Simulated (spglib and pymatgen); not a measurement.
Simulated powder pattern, Cu Kα, λ = 1.54184 Å (kinematic, ideal powder, no thermal factors, no anomalous dispersion; the 14 strongest lines at most, above 1 %, up to 2θ = 90°):

```json
[
 {"2θ (°)": "22.54", "I/Imax (%)": "2.9"},
 {"2θ (°)": "30.42", "I/Imax (%)": "24"},
 {"2θ (°)": "33.68", "I/Imax (%)": "25"},
 {"2θ (°)": "34.87", "I/Imax (%)": "100"},
 {"2θ (°)": "46.01", "I/Imax (%)": "15"},
 {"2θ (°)": "54.05", "I/Imax (%)": "18"},
 {"2θ (°)": "61.01", "I/Imax (%)": "19"},
 {"2θ (°)": "63.29", "I/Imax (%)": "2.7"},
 {"2θ (°)": "65.21", "I/Imax (%)": "20"},
 {"2θ (°)": "65.95", "I/Imax (%)": "14"},
 {"2θ (°)": "70.82", "I/Imax (%)": "2.7"},
 {"2θ (°)": "73.64", "I/Imax (%)": "3.5"},
 {"2θ (°)": "79.00", "I/Imax (%)": "3.0"},
 {"2θ (°)": "85.88", "I/Imax (%)": "7.0"}
]
```

Q: Which structure gives this pattern?
A. In2Te3, Imm2 (No. 44), a = 4.4742 Å, b = 13.4136 Å, c = 6.4487 Å, α = β = γ = 90.00°
B. EuIn3, P6₃/mmc (No. 194), a = b = 6.7870 Å, c = 5.3217 Å, α = β = 90.00°, γ = 120.00°
C. EuMg, Pmma (No. 51), a = 5.8505 Å, b = 4.1053 Å, c = 5.8533 Å, α = β = γ = 90.00°
D. In2O3, Pbca (No. 61), a = 5.5275 Å, b = 5.7045 Å, c = 15.9700 Å, α = β = γ = 90.00°

A: B, EuIn3, P6₃/mmc (No. 194), a = b = 6.7870 Å, c = 5.3217 Å, α = β = 90.00°, γ = 120.00°

Other candidates: In2O3, DFT-relaxed, Materials Project mp-1194571; In2Te3, DFT-relaxed, Materials Project mp-1223866; EuMg, DFT-relaxed, Materials Project mp-1184410.

Coordinates from mp-1184466 of the Materials Project (computed, not measured). Analysis: spglib and pymatgen, 0.01 Å.
